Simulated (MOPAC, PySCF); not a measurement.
[Sc(H)3], neutral singlet in the gas phase. 

Z-matrix (Å, degrees):
```
Sc
H 1 1.8172
H 1 1.8172 2 120.00
H 1 1.8172 2 120.00 3 179.99
```
Charge 0, multiplicity 1.

All levels are single points at this geometry (BP86-D3(BJ)/def2-SVP); Pople sets use spherical d functions. Orbital energies aren't observables, and empty levels follow the basis.

| level | HOMO (eV) | LUMO (eV) | gap (eV) | dipole (D) | vertical IE, Delta-SCF (eV) |
|---|---|---|---|---|---|
| B3LYP-D3(BJ)/def2-TZVP in PySCF | -7.34 | -2.85 | 4.49 | 0.00 | – |
| PBE-D3(BJ)/def2-TZVP in PySCF | -6.20 | -3.52 | 2.68 | 0.00 | – |
| TPSSh-D3(BJ)/def2-TZVP in PySCF | -6.94 | -2.93 | 4.01 | 0.00 | – |
| B3LYP/6-311+G** (LANL2DZ on Sc) in PySCF | -7.49 | -3.27 | 4.22 | 0.00 | – |
| B3LYP/6-31G* (LANL2DZ on Sc) in PySCF | -7.54 | -3.28 | 4.25 | 0.00 | 10.01 |
| BP86/6-31G* (LANL2DZ on Sc) in PySCF | -6.54 | -3.78 | 2.76 | 0.00 | – |
| HF/3-21G in PySCF | -10.71 | 0.59 | 11.30 | 0.00 | – |
| HF/6-31G* (LANL2DZ on Sc) in PySCF | -10.89 | 0.29 | 11.18 | 0.00 | – |
| PM6 in MOPAC | -8.88 | -1.53 | 7.35 | 0.00 | – |
